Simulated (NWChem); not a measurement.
System: C₃H₄OSe; SMILES C1=C[Se]CO1

NWChem input:

```
start job
memory heap 200 mb stack 900 mb global 1100 mb
geometry units angstroms
  C     -1.036135    -1.499790     0.469018
  C     -1.323211    -0.420792    -0.247413
  Se     0.162460     0.766602    -0.375536
  C      1.080516    -0.604056     0.745500
  O      0.196051    -1.659041     1.009918
  H     -1.702169    -2.318211     0.687519
  H     -2.257226    -0.191852    -0.719265
  H      1.408240    -0.145575     1.683225
  H      1.955410    -0.986785     0.200511
end
basis spherical
  * library def2-svp
end
dft
  xc pbe0
  iterations 150
end
driver
  maxiter 120
end
task dft optimize
task dft freq
```

Output (shortened):

```
             Northwest Computational Chemistry Package (NWChem) 7.3.0
             --------------------------------------------------------

 C1  symmetry detected

                             Geometry "geometry" -> ""
                             -------------------------

 Output coordinates in angstroms (scale by  1.889725989 to convert to a.u.)

  No.       Tag          Charge          X              Y              Z
 ---- ---------------- ---------- -------------- -------------- --------------
    1 C                    6.0000    -0.79534807    -1.59966361     0.00033420
    2 C                    6.0000    -1.32273259    -0.38237690     0.00148873
    3 Se                  34.0000     0.01558841     0.97498500    -0.00048956
    4 C                    6.0000     1.27772262    -0.56944074     0.00378408
    5 O                    8.0000     0.54932455    -1.76718126    -0.00273232
    6 H                    1.0000    -1.33690413    -2.53126112     0.00021801
    7 H                    1.0000    -2.36443315    -0.13278122     0.00343340
    8 H                    1.0000     1.90919333    -0.51949265     0.89579638
    9 H                    1.0000     1.90968978    -0.51961763    -0.89458620

 Effective nuclear repulsion energy (a.u.)     334.5178836827

                                Z-matrix (autoz)
                                --------

 Units are Angstrom for bonds and degrees for angles

[...]

      ----------------------
      Optimization converged
      ----------------------

  Step       Energy      Delta E   Gmax     Grms     Xrms     Xmax
  ---- ---------------- -------- -------- -------- -------- --------
@    4   -2592.51845033 -4.1D-07  0.00006  0.00002  0.00032  0.00063
                                     ok       ok       ok       ok

                                Z-matrix (autoz)
                                --------

 Units are Angstrom for bonds and degrees for angles

[...]

 Rotational Constants
 --------------------
 A=   0.241272 cm-1  (  0.347128 K)
 B=   0.100859 cm-1  (  0.145111 K)
 C=   0.072120 cm-1  (  0.103762 K)

 Temperature                      =   298.15K
 frequency scaling parameter      =   1.0000

 Zero-Point correction to Energy  =   40.681 kcal/mol  (  0.064830 au)
 Thermal correction to Energy     =   43.266 kcal/mol  (  0.068949 au)
 Thermal correction to Enthalpy   =   43.858 kcal/mol  (  0.069893 au)

 Total Entropy                    =   70.578 cal/mol-K
   - Translational                =   40.593 cal/mol-K (mol. weight = 134.9445)
   - Rotational                   =   26.310 cal/mol-K (symmetry #  =        1)
   - Vibrational                  =    3.675 cal/mol-K

 Cv (constant volume heat capacity) =   14.685 cal/mol-K
   - Translational                  =    2.979 cal/mol-K
   - Rotational                     =    2.979 cal/mol-K
   - Vibrational                    =    8.726 cal/mol-K

[normal modes left out]

 ----------------------------------------------------------------------------
 Normal Eigenvalue ||           Projected Infra Red Intensities
  Mode   [cm**-1]  || [atomic units] [(debye/angs)**2] [(KM/mol)] [arbitrary]
 ------ ---------- || -------------- ----------------- ---------- -----------
    1     -103.440 ||    0.006110           0.141         5.956       4.025
    2       -0.000 ||    0.000023           0.001         0.023       0.015
    3       -0.000 ||    0.000004           0.000         0.004       0.003
    4       -0.000 ||    0.000011           0.000         0.011       0.007
    5        0.000 ||    0.000009           0.000         0.009       0.006
    6        0.000 ||    0.000018           0.000         0.018       0.012
    7        0.000 ||    0.000000           0.000         0.000       0.000
    8      401.639 ||    0.000623           0.014         0.608       0.411
    9      444.399 ||    0.020534           0.474        20.018      13.528
   10      580.175 ||    0.000788           0.018         0.768       0.519
   11      675.156 ||    0.045247           1.044        44.109      29.810
   12      712.244 ||    0.021822           0.503        21.273      14.377
   13      842.473 ||    0.001516           0.035         1.478       0.999
   14      882.851 ||    0.001771           0.041         1.727       1.167
   15      894.689 ||    0.002914           0.067         2.841       1.920
   16      973.517 ||    0.052231           1.205        50.917      34.411
   17     1075.047 ||    0.015350           0.354        14.964      10.113
   18     1180.699 ||    0.030775           0.710        30.001      20.275
   19     1206.984 ||    0.002502           0.058         2.439       1.649
   20     1293.547 ||    0.042488           0.980        41.419      27.992
   21     1349.187 ||    0.030907           0.713        30.130      20.362
   22     1495.167 ||    0.001388           0.032         1.353       0.914
   23     1699.611 ||    0.071875           1.658        70.067      47.353
   24     3073.038 ||    0.042710           0.985        41.636      28.138
   25     3140.815 ||    0.010418           0.240        10.156       6.863
   26     3252.693 ||    0.002036           0.047         1.985       1.341
   27     3296.571 ||    0.005748           0.133         5.603       3.787
 ----------------------------------------------------------------------------

 ===============================================================================
      Negative Nuclear Hessian Mode    1  Eigenvalue =   -103.44 cm**(-1)
 -------------------------------------------------------------------------------
   Raw step length:  0.310 angstroms ;  The Raw step for this mode is:
    1 C                    6.0000    -0.00009777     0.00001768    -0.01087321
    2 C                    6.0000    -0.00014095     0.00003960    -0.05732679
    3 Se                  34.0000    -0.00001766     0.00002768     0.01215162
    4 C                    6.0000     0.00025661     0.00006861    -0.07230644
    5 O                    8.0000     0.00003178    -0.00026566     0.07143300
    6 H                    1.0000    -0.00015003     0.00005172    -0.00759285
    7 H                    1.0000    -0.00022281     0.00011706    -0.09998806
    8 H                    1.0000     0.10938462     0.03444420    -0.15205926
    9 H                    1.0000    -0.10834621    -0.03406298    -0.15260643

  Geometry after  100.0% step for mode  1; Step length =  0.310 angstroms
   Maximum component (any atom: x,y, or z) displacement:  0.288
    1 C                    6.0000    -0.79724011    -1.60086939    -0.01057539
    2 C                    6.0000    -1.32178876    -0.37403405    -0.05546442
    3 Se                  34.0000     0.01764543     0.96854551     0.01085543
    4 C                    6.0000     1.28750671    -0.56180508    -0.07209822
    5 O                    8.0000     0.54565289    -1.76200457     0.06835727
    6 H                    1.0000    -1.34730408    -2.54337706    -0.00659022
    7 H                    1.0000    -2.38296734    -0.13425023    -0.09555867
    8 H                    1.0000     2.02721932    -0.48593657     0.74976797
    9 H                    1.0000     1.81407427    -0.55266076    -1.05061544

  Geometry after -100.0% step for mode  1; Step length =  0.310 angstroms
   Maximum component (any atom: x,y, or z) displacement:  0.288
    1 C                    6.0000    -0.79704457    -1.60090475     0.01117103
    2 C                    6.0000    -1.32150685    -0.37411325     0.05918917
    3 Se                  34.0000     0.01768075     0.96849016    -0.01344781
    4 C                    6.0000     1.28699348    -0.56194230     0.07251466
    5 O                    8.0000     0.54558934    -1.76147325    -0.07450873
    6 H                    1.0000    -1.34700402    -2.54348051     0.00859549
    7 H                    1.0000    -2.38252171    -0.13448435     0.10441745
    8 H                    1.0000     1.80845007    -0.55482497     1.05388648
    9 H                    1.0000     2.03076669    -0.48453481    -0.74540258

  Geometry after   50.0% step for mode  1; Step length =  0.155 angstroms
   Maximum component (any atom: x,y, or z) displacement:  0.144
    1 C                    6.0000    -0.79719122    -1.60087823    -0.00513879
    2 C                    6.0000    -1.32171828    -0.37405385    -0.02680102
    3 Se                  34.0000     0.01765426     0.96853167     0.00477962
    4 C                    6.0000     1.28737840    -0.56183938    -0.03594500
    5 O                    8.0000     0.54563700    -1.76187174     0.03264077
    6 H                    1.0000    -1.34722906    -2.54340293    -0.00279379
    7 H                    1.0000    -2.38285593    -0.13430876    -0.04556464
    8 H                    1.0000     1.97252701    -0.50315867     0.82579759
    9 H                    1.0000     1.86824737    -0.53562928    -0.97431223

  Geometry after  -50.0% step for mode  1; Step length =  0.155 angstroms
   Maximum component (any atom: x,y, or z) displacement:  0.144
    1 C                    6.0000    -0.79709346    -1.60089591     0.00573443
    2 C                    6.0000    -1.32157733    -0.37409345     0.03052577
    3 Se                  34.0000     0.01767192     0.96850399    -0.00737200
    4 C                    6.0000     1.28712179    -0.56190799     0.03636144
    5 O                    8.0000     0.54560522    -1.76160608    -0.03879223
    6 H                    1.0000    -1.34707903    -2.54345465     0.00479906
    7 H                    1.0000    -2.38263312    -0.13442582     0.05442342
    8 H                    1.0000     1.86314238    -0.53760287     0.97785685
    9 H                    1.0000     1.97659358    -0.50156630    -0.82170579

  Geometry after   69.4% step for mode  1; Step length =  0.215 angstroms
   Maximum component (any atom: x,y, or z) displacement:  0.200
    1 C                    6.0000    -0.79721014    -1.60087481    -0.00724296
    2 C                    6.0000    -1.32174556    -0.37404619    -0.03789484
    3 Se                  34.0000     0.01765084     0.96853703     0.00713119
    4 C                    6.0000     1.28742806    -0.56182611    -0.04993767
    5 O                    8.0000     0.54564315    -1.76192315     0.04646440
    6 H                    1.0000    -1.34725810    -2.54339292    -0.00426315
    7 H                    1.0000    -2.38289905    -0.13428610    -0.06491423
    8 H                    1.0000     1.99369500    -0.49649306     0.79637125
    9 H                    1.0000     1.84728033    -0.54222111    -1.00384446

  Geometry after  -69.4% step for mode  1; Step length =  0.215 angstroms
   Maximum component (any atom: x,y, or z) displacement:  0.200
    1 C                    6.0000    -0.79707454    -1.60089933     0.00783860
    2 C                    6.0000    -1.32155005    -0.37410111     0.04161959
    3 Se                  34.0000     0.01767534     0.96849864    -0.00972357
    4 C                    6.0000     1.28707213    -0.56192127     0.05035410
    5 O                    8.0000     0.54559908    -1.76155467    -0.05261587
    6 H                    1.0000    -1.34705000    -2.54346466     0.00626842
    7 H                    1.0000    -2.38259000    -0.13444847     0.07377300
    8 H                    1.0000     1.84197439    -0.54426848     1.00728320
    9 H                    1.0000     1.99756063    -0.49497447    -0.79217356

  Geometry after   34.7% step for mode  1; Step length =  0.108 angstroms
   Maximum component (any atom: x,y, or z) displacement:  0.100
    1 C                    6.0000    -0.79717624    -1.60088094    -0.00347257
    2 C                    6.0000    -1.32169668    -0.37405992    -0.01801623
    3 Se                  34.0000     0.01765697     0.96852743     0.00291750
    4 C                    6.0000     1.28733908    -0.56184990    -0.02486472
    5 O                    8.0000     0.54563213    -1.76183103     0.02169434
    6 H                    1.0000    -1.34720607    -2.54341085    -0.00163026
    7 H                    1.0000    -2.38282179    -0.13432670    -0.03024242
    8 H                    1.0000     1.95576485    -0.50843692     0.84909924
    9 H                    1.0000     1.88485040    -0.53040945    -0.95092673

  Geometry after  -34.7% step for mode  1; Step length =  0.108 angstroms
   Maximum component (any atom: x,y, or z) displacement:  0.100
    1 C                    6.0000    -0.79710844    -1.60089320     0.00406821
    2 C                    6.0000    -1.32159893    -0.37408738     0.02174098
    3 Se                  34.0000     0.01766922     0.96850824    -0.00550988
    4 C                    6.0000     1.28716111    -0.56189748     0.02528116
    5 O                    8.0000     0.54561009    -1.76164679    -0.02784580
    6 H                    1.0000    -1.34710202    -2.54344672     0.00363553
    7 H                    1.0000    -2.38266726    -0.13440788     0.03910119
    8 H                    1.0000     1.87990454    -0.53232462     0.95455521
    9 H                    1.0000     1.95999055    -0.50678613    -0.84509128
```

Level: PBE0/def2-SVP. This build's default masses of Se (78.918 u) and Br (79.917 u) are each other's, which moves their modes by up to 0.6 %. The optimisation ended at a saddle point (imaginary frequency).
